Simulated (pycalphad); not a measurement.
Computed with pycalphad from the COST 507 light-alloy database (1999), at 1 atm. No gas phase is included, though pure Mg would boil below 1650 K. The data set is of 1999 and partly superseded. Diffusion is slow at the low end, where real alloys seldom reach equilibrium.

### Question
How does the equilibrium phase assembly of Al-41.61Mn-0.1634Mg (wt.%) change on cooling from 1650 K to 350 K?

### Answer
```
T (K)                       phases above                    phases below
--------  ------------------------------  ------------------------------
1317.5                            liquid            AL8MN5_D810 + liquid
1261 ± 2            AL8MN5_D810 + liquid  AL11MN4 + AL8MN5_D810 + liquid
1251.5    AL11MN4 + AL8MN5_D810 + liquid                AL11MN4 + liquid
1165.3                  AL11MN4 + liquid        AL11MN4 + AL4MN + liquid
721.9           AL11MN4 + AL4MN + liquid    AL11MN4 + AL4MN + ALMG_GAMMA
614 ± 2     AL11MN4 + AL4MN + ALMG_GAMMA           AL11MN4 + AL4MN + hcp
380.9              AL11MN4 + AL4MN + hcp           AL11MN4 + AL6MN + hcp
```
Changes were sought between steps of 50 K, so a narrower field can be missed.

Database names, with the compositions (at.%) that they take in these runs: AL8MN5_D810: Al 64 Mn 36; AL11MN4: Al 73 Mn 27; AL4MN: Al 80 Mn 20; ALMG_GAMMA: Mg 59 Al 41; AL6MN: Al 86 Mn 14.
